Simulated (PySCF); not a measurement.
FSi, neutral, multiplicity 2. Atoms are numbered in the order given.

```xyz
2

Si     0.0000     0.0000    -0.6306
F      0.0000     0.0000     0.9810
```
Charge 0, spin multiplicity 2.

Coordinates come from a PBE0-D3(BJ)/def2-TZVPD optimisation.

The numbers are results of CAM-B3LYP/def2-TZVPD (PySCF), not measurements.

Mulliken values depend strongly on the basis, most of all with diffuse functions as here. ESP charges are fitted to the potential on shells at 1.4 to 2.0 van der Waals radii. Atomic charges (e):

```
atom  Mulliken     ESP fit  meta-Löwdin  Mulliken spin
----  --------  ----------  -----------  -------------
Si1       0.19  (withheld)         0.47           0.98
F2       -0.19  (withheld)        -0.47           0.02
```

**Question.** Fill in the missing entries. (Estimate from the structure and the level; the computed values follow.)

**Answer.** 
- Si1, ESP fit: 0.14
- F2, ESP fit: -0.14
